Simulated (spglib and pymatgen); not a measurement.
```
Sc(FeGe)6
1.0
    5.05306     0.00000     0.00000
   -2.52653     4.37608     0.00000
    0.00000     0.00000     8.13762
Sc Fe Ge
1 6 6
Direct
  0.00000   0.00000   0.00000
  0.50000   0.00000   0.24886
  0.50000   0.00000   0.75114
  0.50000   0.50000   0.24886
  0.50000   0.50000   0.75114
  0.00000   0.50000   0.24886
  0.00000   0.50000   0.75114
  0.33333   0.66667   0.50000
  0.66667   0.33333   0.50000
  0.33333   0.66667   0.00000
  0.66667   0.33333   0.00000
  0.00000   0.00000   0.65696
  0.00000   0.00000   0.34304
```

Problem. Compute the reciprocal basis b1, b2, b3 (a_i·b_j = 2π δ_ij).

Solution. rows in 1/Å:
```
1.2434  0.7179  0.0000
0.0000  1.4358  0.0000
0.0000  0.0000  0.7721
```

Zone volume 1.378 Å⁻³.

Problem. Reduce the Γ-centred 10×10×6 Monkhorst–Pack mesh by symmetry and time reversal: how many points are left?

Solution. 56 of 600.

Problem. Give a standard band path and its points in this reciprocal basis.

Solution. This is not unique; one that fits is the path of Hinuma et al. (seekpath, lattice type hP2): Γ–M, M–K, K–Γ, Γ–A, A–L, L–H, H–A, L–M, H–K.

```
point      k1      k2      k3
-----  ------  ------  ------
Γ      0.0000  0.0000  0.0000
M      0.5000  0.0000  0.0000
K      0.3333  0.3333  0.0000
A      0.0000  0.0000  0.5000
L      0.5000  0.0000  0.5000
H      0.3333  0.3333  0.5000
```

Coordinates from mp-19739 of the Materials Project (computed, not measured). (spglib and pymatgen; tolerance 0.01 Å.)
